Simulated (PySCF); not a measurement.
Gas-phase reaction: GeH4 → GeH2 + 2 H

Computed with PySCF and rigid-rotor harmonic-oscillator thermochemistry at 1 bar. † marks an energy on the PBE0/def2-TZVP geometry and frequencies. Open shells (unrestricted): H (multiplicity 2); the rest are closed-shell singlets. B3LYP is the form with VWN-RPA correlation. Ge: all electrons, no relativistic terms. GeH2: computed as isolated molecules; such fragments, hydroxides, amides, oligomers or adducts are transient or little studied in the gas.

B3LYP/def2-TZVP† gives ΔH°(298 K) = 594 kJ.

**Question.** What do M06-2X/def2-TZVP†, PBE/def2-TZVP†, BLYP/def2-TZVP† give?

**Answer.** M06-2X/def2-TZVP†: 591 kJ; PBE/def2-TZVP†: 583 kJ; BLYP/def2-TZVP†: 576 kJ. For scale, ΔH°(298 K) is 594 kJ at this level, 598 kJ at ωB97M-V/def2-TZVP†, and runs from 487 to 661 kJ over the 20 levels computed.
